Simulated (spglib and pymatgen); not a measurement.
Ti3O: a form to analyse

A powder of Ti3O is trigonal.

Simulated powder pattern, Mo Kα, λ = 0.71073 Å (kinematic, ideal powder, no thermal factors, no anomalous dispersion; the 18 strongest lines at most, above 1 %, up to 2θ = 45°):

| 2θ (°) | I/Imax (%) |
|---|---|
| 9.60 | 1.4 |
| 15.91 | 14 |
| 17.23 | 19 |
| 18.11 | 100 |
| 23.53 | 22 |
| 25.97 | 1.1 |
| 27.74 | 20 |
| 30.60 | 17 |
| 32.14 | 1.7 |
| 32.84 | 15 |
| 33.33 | 13 |
| 34.86 | 2.6 |
| 36.69 | 4.5 |
| 38.36 | 1.5 |
| 38.54 | 2.6 |
| 41.77 | 5.3 |
| 42.96 | 1.2 |
| 43.89 | 9.6 |

### Question
Index the lines and give the lattice centring and cell parameters.

### Answer
Centring P, a = b = 5.1353 Å, c = 14.2353 Å, α = β = 90.00°, γ = 120.00°. Lines: 9.60° (1 0 -1 1), 15.91° (1 1 -2 0), 17.23° (0006), 18.11° (2 -1 -1 3)+(1 1 -2 3), 23.53° (1 1 -2 6)+(2 -1 -1 6), 25.97° (0009), 27.74° (3 0 -3 0), 30.60° (2 -1 -1 9)+(1 1 -2 9), 32.14° (2 2 -4 0), 32.84° (3 0 -3 6), 33.33° (2 2 -4 3)+(4 -2 -2 3), 34.86° (0 0 0 12), 36.69° (4 -2 -2 6)+(2 2 -4 6), 38.36° (3 0 -3 9), 38.54° (1 1 -2 12)+(2 -1 -1 12), 41.77° (2 2 -4 9)+(4 -2 -2 9), 42.96° (4 1 -5 0), 43.89° (5 -1 -4 3)+(4 1 -5 3). The structure behind the pattern has space group P312 (No. 149); the lines alone need not fix it.

Coordinates from mp-557812 of the Materials Project (computed, not measured). (spglib and pymatgen; tolerance 0.01 Å.)
